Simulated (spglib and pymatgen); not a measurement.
## Be₄AlCr: one structure

A powder of Be$_{4}$AlCr is cubic.

Simulated powder pattern, Ag Kα, λ = 0.560885 Å (kinematic, ideal powder, no thermal factors, no anomalous dispersion; the 18 strongest lines at most, above 1 %, up to 2θ = 30°):

| 2θ (°) | I/Imax (%) |
|---|---|
| 9.03 | 87 |
| 10.43 | 14 |
| 14.77 | 100 |
| 17.34 | 97 |
| 18.11 | 6.8 |
| 20.95 | 8.4 |
| 22.85 | 18 |
| 23.45 | 4.3 |
| 25.73 | 34 |
| 27.32 | 29 |
| 29.79 | 18 |

Index the lines and give the lattice centring and cell parameters.

With 1/d² = (h² + k² + l²)/a², the values of sin²θ stand in the ratios 3 : 4 : 8 : 11 : 12 : 16 : 19 : 20 : 24 : 27 : 32. Centring F, a = 6.171 Å, b = 6.171 Å, c = 6.171 Å, α = 90.00°, β = 90.00°, γ = 90.00°. Lines: 9.03° (111), 10.43° (200), 14.77° (220), 17.34° (311), 18.11° (222), 20.95° (400), 22.85° (331), 23.45° (420), 25.73° (422), 27.32° (511)+(333), 29.79° (440). The structure behind the pattern has space group F-43m (No. 216); the lines alone need not fix it.

The structure is the DFT-relaxed one (GGA, GGA+U or r2SCAN) of Materials Project entry mp-1227276. (spglib and pymatgen; tolerance 0.01 Å.)
